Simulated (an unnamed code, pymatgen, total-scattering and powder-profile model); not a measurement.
## Polymorphs of CoBiS3 by powder diffraction

Calculated pattern (pymatgen): kinematic powder X-ray diffraction, neutral independent atoms without anomalous dispersion, Lorentz-polarisation factor of an unpolarised beam without monochromator, isotropic B of 0.71 Å² (Bi), 1.21 Å² (Co) and 1.54 Å² (S). In this Laue class inequivalent planes fall at the same angle; a line is named by one strong member, which may differ between radiations.

Reference patterns for Mo Kα (mean) X-rays, λ = 0.71073 Å (the strongest 22 lines at most, each phase's strongest in the range = 100):

A. CoBiS3: R-3m, a = 6.391 Å, c = 7.832 Å, 15 atoms in the cell, 6.55 g/cm³.

| 2θ (°) | d (Å) | I | hkl |
| --- | --- | --- | --- |
| 9.02 | 4.5199 | 45.7 | 101 |
| 12.77 | 3.1968 | 100.0 | 012 |
| 12.77 | 3.1954 | 99.9 | 110 |
| 15.65 | 2.6107 | 21.0 | 003 |
| 15.66 | 2.6092 | 63.0 | 021 |
| 18.09 | 2.2600 | 94.6 | 202 |
| 20.25 | 2.0217 | 15.1 | 113 |
| 20.25 | 2.0210 | 15.1 | 211 |
| 22.20 | 1.8459 | 22.9 | 104 |
| 22.21 | 1.8451 | 45.8 | 122 |
| 22.21 | 1.8448 | 22.9 | 300 |
| 25.69 | 1.5984 | 31.5 | 024 |
| 25.70 | 1.5977 | 31.5 | 220 |
| 27.27 | 1.5072 | 3.5 | 015 |
| 27.29 | 1.5066 | 6.9 | 303 |
| 27.29 | 1.5063 | 6.9 | 131 |
| 28.79 | 1.4295 | 20.2 | 214 |
| 28.80 | 1.4291 | 20.2 | 312 |

B. CoBiS3: P4mm, a = 4.291 Å, c = 5.580 Å, 5 atoms in the cell, 5.89 g/cm³.

d 5.580 Å (27, 001), d 4.291 Å (16, 100), d 3.401 Å (100, 101), d 3.034 Å (34, 110), d 2.790 Å (12, 002), d 2.666 Å (36, 111), d 2.339 Å (24, 102), d 2.145 Å (31, 200), d 2.054 Å (31, 112), d 2.002 Å (9.2, 201), d 1.919 Å (5.1, 210), d 1.860 Å (4.0, 003), d 1.815 Å (37, 211), d 1.707 Å (17, 103), d 1.701 Å (12, 202), d 1.586 Å (3.6, 113), d 1.581 Å (15, 212), d 1.517 Å (10, 220), d 1.464 Å (3.7, 221), d 1.405 Å (6.5, 203), d 1.395 Å (1.2, 004), d 1.385 Å (7.6, 301)

All phases are invented structures, not known compounds.

Simulated profile: kinematic lines, pseudo-Voigt shape with a Gaussian part from the instrument and a Lorentzian part 0.9λ/(D cos θ) + 4ε tan θ from the sample; no absorption or asymmetry.

The scan: Co Kα1+Kα2 X-rays, λ = 1.789 Å (Kα1); 5° to 65° in steps of 0.013°; instrument width H² = U tan²θ + V tan θ + W with U = 0.00521, V = -0.00704, W = 0.0119 deg²; strongest peak 10000 counts, Poisson noise, background 5 % of it at low angle. Picked peaks:

```tsv
2θ (°)	height
18.459	31.1
24.075	16.5
30.509	100.0
34.309	31.1
37.400	11.0
39.234	31.0
44.973	19.3
49.289	24.3
51.643	22.6
53.076	6.5
55.591	3.3
57.493	2.5
59.071	23.9
63.212	10.6
63.449	9.4
```

Each line has a Kα2 partner, which isn't picked apart here.

**Question.** Which of the listed phases is the sample?

B (CoBiS3, P4mm): its lines 101 (d = 3.401 Å) at 30.51°, 110 (d = 3.034 Å) at 34.31°, 111 (d = 2.666 Å) at 39.23° and 211 (d = 1.815 Å) at 59.07° stand free of the others.

The sample is form B alone (crystallites of 200 nm).

Measured cost of this study's runs, whether or not they are used above (CoBiS3), all on 4 threads of Arm Neoverse V2, shared host:

| program | run | level | atoms | k-mesh | cutoff | runs | wall time |
| --- | --- | --- | --- | --- | --- | --- | --- |
| pymatgen | X-ray powder pattern | – | – | – | – | 2 | 1.1 to 1.2 s each |
| unnamed code | cell relaxation | PBE, spin-polarised | 5 | 6×6×6 | 420 eV | 2 | 21 s to 2.4 min each |

[Logs are printed without paths, hosts, clocks, repeated set-up lines and the standing remarks that a program may print on its own settings, such as how far it seeks lower states.]

[A formula made up here can match a known compound.]
